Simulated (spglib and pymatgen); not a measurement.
Space group I4/mcm (No. 140); a = b = 5.7690 Å, c = 8.1188 Å, α = β = γ = 90.00°

| atom | site | symmetry | x | y | z |
|---|---|---|---|---|---|
| K | 4a | 422 | 0.0000 | 0.0000 | 0.2500 |
| Cu | 4d | m.mm | 0.0000 | 0.5000 | 0.0000 |
| F | 8h | m.2m | 0.2432 | 0.2568 | 0.0000 |
| F | 4b | -42m | 0.0000 | 0.5000 | 0.2500 |

Generate every atomic position in the conventional cell.

20 atoms, in fractional coordinates:

```json
[
 {"atom": "K", "x": "0.0000", "y": "0.0000", "z": "0.2500"},
 {"atom": "K", "x": "0.0000", "y": "0.0000", "z": "0.7500"},
 {"atom": "K", "x": "0.5000", "y": "0.5000", "z": "0.2500"},
 {"atom": "K", "x": "0.5000", "y": "0.5000", "z": "0.7500"},
 {"atom": "Cu", "x": "0.0000", "y": "0.5000", "z": "0.0000"},
 {"atom": "Cu", "x": "0.0000", "y": "0.5000", "z": "0.5000"},
 {"atom": "Cu", "x": "0.5000", "y": "0.0000", "z": "0.0000"},
 {"atom": "Cu", "x": "0.5000", "y": "0.0000", "z": "0.5000"},
 {"atom": "F", "x": "0.2432", "y": "0.2568", "z": "0.0000"},
 {"atom": "F", "x": "0.2432", "y": "0.7432", "z": "0.5000"},
 {"atom": "F", "x": "0.2568", "y": "0.2432", "z": "0.5000"},
 {"atom": "F", "x": "0.2568", "y": "0.7568", "z": "0.0000"},
 {"atom": "F", "x": "0.7432", "y": "0.2432", "z": "0.0000"},
 {"atom": "F", "x": "0.7432", "y": "0.7568", "z": "0.5000"},
 {"atom": "F", "x": "0.7568", "y": "0.2568", "z": "0.5000"},
 {"atom": "F", "x": "0.7568", "y": "0.7432", "z": "0.0000"},
 {"atom": "F", "x": "0.0000", "y": "0.5000", "z": "0.2500"},
 {"atom": "F", "x": "0.0000", "y": "0.5000", "z": "0.7500"},
 {"atom": "F", "x": "0.5000", "y": "0.0000", "z": "0.2500"},
 {"atom": "F", "x": "0.5000", "y": "0.0000", "z": "0.7500"}
]
```

Coordinates from mp-3682 of the Materials Project (computed, not measured). Worked out with spglib and pymatgen to 0.01 Å.
